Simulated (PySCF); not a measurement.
Gas-phase reaction: AlH₃.NH₃ + 3 AlCl₂NH₂ + 3 Cl₂ → 4 AlCl₃.NH₃

Computed with PySCF and rigid-rotor harmonic-oscillator thermochemistry at 1 bar. † marks an energy on the PBE0/def2-TZVP geometry and frequencies; other levels use their own. MP2 freezes the core. 6-31G* has spherical d functions here. All species are closed-shell singlets. B3LYP is the form with VWN-RPA correlation. Adducts (AlH₃.NH₃, AlCl₃.NH₃) have no counterpoise correction, and HF, PBE, BLYP, B3LYP and PBE0 lack dispersion. AlH₃.NH₃, AlCl₂NH₂: computed as isolated molecules; such fragments, hydroxides, amides, oligomers or adducts are transient or little studied in the gas. MP2 isn't extrapolated to the basis-set limit; its ΔH°(298 K) is -1805.7 kJ in def2-SVP and -1718.2 kJ in def2-TZVPP. The harmonic model lacks anharmonicity and excited electronic states, which grow with temperature; levels with a mode under 35 cm⁻¹ are left out. Soft modes under 120 cm⁻¹ make the harmonic entropy rough for AlCl₃.NH₃.

```json
[
 {"level": "B3LYP/def2-TZVP†", "ΔE electronic, kJ": "-1608", "ΔH°(298 K), kJ": "-1540", "ΔS°(298 K), J/K": "-418", "ΔG°(1400 K), kJ": "-963"},
 {"level": "HF/6-31G*", "ΔE electronic, kJ": "-1854", "ΔH°(298 K), kJ": "-1779", "ΔS°(298 K), J/K": "-424", "ΔG°(1400 K), kJ": "-1193"},
 {"level": "MP2/def2-SVP†", "ΔE electronic, kJ": "-1874", "ΔH°(298 K), kJ": "-1806", "ΔS°(298 K), J/K": "-418", "ΔG°(1400 K), kJ": "-1229"},
 {"level": "r2SCAN/def2-TZVP†", "ΔE electronic, kJ": "-1732", "ΔH°(298 K), kJ": "-1664", "ΔS°(298 K), J/K": "-418", "ΔG°(1400 K), kJ": "-1087"},
 {"level": "ωB97X-V/def2-TZVP†", "ΔE electronic, kJ": "-1720", "ΔH°(298 K), kJ": "-1652", "ΔS°(298 K), J/K": "-418", "ΔG°(1400 K), kJ": "-1075"}
]
```
ΔH° is lowest at MP2/def2-SVP† and highest at B3LYP/def2-TZVP†. No reference value is set beside these.
